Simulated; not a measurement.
Bond stretch in SMILES CC#N. The C1–H6 bond (C1 also carries C, H, H; H6 carries nothing else) is stretched with both fragments frozen at the PBE0/def2-TZVP optimised geometry. Each curve is given relative to its own lowest point near equilibrium.

```csv
R / Å,A,B,C,D
0.88,111.3,114.3,117.0,110.3
0.93,58.4,60.8,62.5,57.5
1.00,16.4,17.8,18.6,15.8
1.02,9.7,10.8,11.4,9.2
1.06,1.8,2.3,2.5,1.6
1.09,0.0,0.0,0.0,0.0
1.13,2.1,1.4,1.1,2.4
1.16,6.3,5.1,4.6,6.9
1.22,20.4,18.0,17.2,21.5
1.26,32.9,29.7,28.7,34.4
1.37,75.1,69.9,68.2,78.1
1.48,123.1,116.1,113.2,128.1
1.64,193.6,184.9,179.2,202.9
1.80,258.1,249.6,239.1,274.0
1.98,319.4,314.4,295.2,345.7
2.15,365.0,366.9,336.5,392.5
2.38,408.8,412.3,375.4,427.0
2.72,444.3,440.4,406.3,448.5
2.97,456.6,448.7,416.8,454.7
3.26,463.4,453.1,422.6,458.0
3.81,467.5,456.0,425.9,460.1
```

Energies in kJ/mol.

Question: Match the curves with the methods CASSCF(2,2)/cc-pVTZ; SC NEVPT2 on CASSCF(2,2)/cc-pVTZ, frozen core; unrestricted PBE/cc-pVTZ run with an electronic-structure code; unrestricted PBE0/cc-pVTZ.

Answer: A is NEVPT2; B is UKS-PBE; C is CASSCF(2,2); D is UKS-PBE0.

The unrestricted determinant behind UKS-PBE0 is spin-contaminated at 1.98 to 3.81 Å (<S²> up to 1.0, against 0.00 for a pure singlet). The unrestricted determinant behind UKS-PBE is spin-contaminated at 2.15 to 3.81 Å (<S²> up to 1.0, against 0.00 for a pure singlet).
